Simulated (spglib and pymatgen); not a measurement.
Space group Pnma (No. 62); a = 5.762 Å, b = 3.619 Å, c = 6.903 Å, α = β = γ = 90.00°

```csv
atom,site,symmetry,x,y,z
Cr,4c,.m.,0.0291,0.2500,0.6810
Si,4c,.m.,0.2558,0.2500,0.3746
Ni,4c,.m.,0.1470,0.2500,0.0587
```

### Question
List all atoms of the conventional cell.

### Answer
12 atoms, in fractional coordinates:

```json
[
 {"atom": "Cr", "x": "0.0291", "y": "0.2500", "z": "0.6810"},
 {"atom": "Cr", "x": "0.4709", "y": "0.7500", "z": "0.1810"},
 {"atom": "Cr", "x": "0.5291", "y": "0.2500", "z": "0.8190"},
 {"atom": "Cr", "x": "0.9709", "y": "0.7500", "z": "0.3190"},
 {"atom": "Si", "x": "0.2442", "y": "0.7500", "z": "0.8746"},
 {"atom": "Si", "x": "0.2558", "y": "0.2500", "z": "0.3746"},
 {"atom": "Si", "x": "0.7442", "y": "0.7500", "z": "0.6254"},
 {"atom": "Si", "x": "0.7558", "y": "0.2500", "z": "0.1254"},
 {"atom": "Ni", "x": "0.1470", "y": "0.2500", "z": "0.0587"},
 {"atom": "Ni", "x": "0.3530", "y": "0.7500", "z": "0.5587"},
 {"atom": "Ni", "x": "0.6470", "y": "0.2500", "z": "0.4413"},
 {"atom": "Ni", "x": "0.8530", "y": "0.7500", "z": "0.9413"}
]
```

The structure is the DFT-relaxed one (GGA, GGA+U or r2SCAN) of Materials Project entry mp-1103085. (spglib and pymatgen; tolerance 0.01 Å.)
